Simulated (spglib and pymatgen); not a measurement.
Space group Pnma (No. 62); a = 5.9108 Å, b = 7.8240 Å, c = 5.6199 Å, α = 90.00°, β = 90.00°, γ = 90.00°

```json
[
 {"atom": "La", "site": "4c", "symmetry": ".m.", "x": "0.0638", "y": "0.2500", "z": "0.0165"},
 {"atom": "Pd", "site": "4b", "symmetry": "-1", "x": "0.0000", "y": "0.0000", "z": "0.5000"},
 {"atom": "O", "site": "8d", "symmetry": "1", "x": "0.2977", "y": "0.0484", "z": "0.3017"},
 {"atom": "O", "site": "4c", "symmetry": ".m.", "x": "0.0338", "y": "0.7500", "z": "0.3981"}
]
```

**Question.** List the strongest reflections for Mo Kα radiation (λ = 0.71073 Å).

**Answer.** Simulated powder pattern, Mo Kα, λ = 0.71073 Å (kinematic, ideal powder, no thermal factors, no anomalous dispersion; the 30 strongest lines at most, above 1 %, up to 2θ = 45°):

| 2θ (°) | I/Imax (%) | hkl |
|---|---|---|
| 11.29 | 10 | (111) |
| 13.81 | 22 | (200) |
| 14.47 | 100 | (121) |
| 14.53 | 25 | (002) |
| 14.77 | 7.0 | (210) |
| 18.62 | 4.3 | (131) |
| 20.10 | 22 | (202) |
| 20.78 | 7.5 | (212) |
| 20.94 | 19 | (040)+(230) |
| 22.66 | 11 | (311) |
| 24.43 | 12 | (321) |
| 25.17 | 9.8 | (240) |
| 25.27 | 25 | (123) |
| 25.58 | 15 | (042)+(232) |
| 27.15 | 6.0 | (331) |
| 28.33 | 2.8 | (410) |
| 29.18 | 13 | (242) |
| 29.30 | 3.7 | (004) |
| 30.81 | 3.2 | (313) |
| 31.98 | 3.4 | (412) |
| 32.17 | 4.5 | (323) |
| 32.53 | 3.3 | (204) |
| 33.25 | 9.6 | (161) |
| 34.33 | 2.9 | (333) |
| 34.53 | 3.2 | (351) |
| 35.39 | 3.3 | (432) |
| 36.29 | 5.0 | (044)+(234) |
| 39.00 | 3.9 | (244) |
| 39.07 | 5.6 | (125) |
| 39.44 | 5.8 | (163) |

Structure: Materials Project mp-16415, relaxed with DFT. (spglib and pymatgen; tolerance 0.01 Å.)
